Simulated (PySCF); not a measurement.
Gas-phase reaction: 4 (CH₃)₂SiH₂ → 2 (CH₃)₃Si + 2 SiH₄ + C₂H₆

Computed with PySCF and rigid-rotor harmonic-oscillator thermochemistry at 1 bar. † marks an energy on the PBE0/def2-TZVP geometry and frequencies; other levels use their own. MP2 freezes the core. 6-31G* has spherical d functions here. Open shells (unrestricted): (CH₃)₃Si (multiplicity 2); the rest are closed-shell singlets. B3LYP is the form with VWN-RPA correlation. (CH₃)₃Si: computed as isolated molecules; such fragments, hydroxides, amides, oligomers or adducts are transient or little studied in the gas. MP2 isn't extrapolated to the basis-set limit; its ΔH°(298 K) is 352.1 kJ in def2-SVP and 380.7 kJ in def2-TZVPP. The harmonic model lacks anharmonicity and excited electronic states, which grow with temperature; levels with a mode under 35 cm⁻¹ are left out. Internal rotation in (CH₃)₂SiH₂, (CH₃)₃Si, C₂H₆ is treated as a harmonic vibration of one conformer, which makes the entropy rough.

```
level              ΔE electronic, kJ  ΔH°(298 K), kJ  ΔS°(298 K), J/K  ΔG°(2000 K), kJ
-----------------  -----------------  --------------  ---------------  ---------------
B3LYP/6-31G*                     347             342              124              122
M06-2X/def2-TZVP†                371             366              123              150
MP2/def2-TZVPP†                  385             381              123              164
PBE/def2-TZVP†                   352             347              123              131
PBE0/def2-QZVP†                  363             359              123              142
LDA/def2-TZVP†                   399             394              123              178
```
ΔH° is lowest at B3LYP/6-31G* and highest at LDA/def2-TZVP†. No reference value is set beside these.
